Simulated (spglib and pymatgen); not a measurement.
```
CELL_PARAMETERS angstrom
      4.59303     0.00000     0.00000
      0.00000     4.59303     0.00000
      0.00000     0.00000     8.97414
ATOMIC_POSITIONS crystal
  Li 0.00000 0.00000 0.33646
  Li 0.00000 0.00000 0.66354
  Li 0.50000 0.50000 0.83646
  Li 0.50000 0.50000 0.16354
  Pd 0.50000 0.50000 0.50000
  Pd 0.00000 0.00000 0.00000
  F  0.30547 0.69453 0.66149
  F  0.69453 0.30547 0.33851
  F  0.80547 0.80547 0.16149
  F  0.19453 0.19453 0.83851
  F  0.69453 0.30547 0.66149
  F  0.30547 0.69453 0.33851
  F  0.19453 0.19453 0.16149
  F  0.80547 0.80547 0.83851
  F  0.70441 0.29559 0.00000
  F  0.29559 0.70441 0.00000
  F  0.20441 0.20441 0.50000
  F  0.79559 0.79559 0.50000
```

Problem. Determine the space group and list the independent atoms.

Solution. Tetragonal, point group 4/mmm, Pearson symbol tP18; the primitive cell holds 18 atoms. Sites, in one of the equivalent choices of origin:

Space group P4₂/mnm (No. 136); a = b = 4.5930 Å, c = 8.9741 Å, α = β = γ = 90.00°

```tsv
atom	site	symmetry	x	y	z
Li	4e	2.mm	0.0000	0.0000	0.3365
Pd	2a	m.mm	0.0000	0.0000	0.0000
F	8j	..m	0.1945	0.1945	0.1615
F	4g	m.2m	0.2044	0.2044	0.5000
```

Structure: Materials Project mp-13985, relaxed with DFT. Worked out with spglib and pymatgen to 0.01 Å.
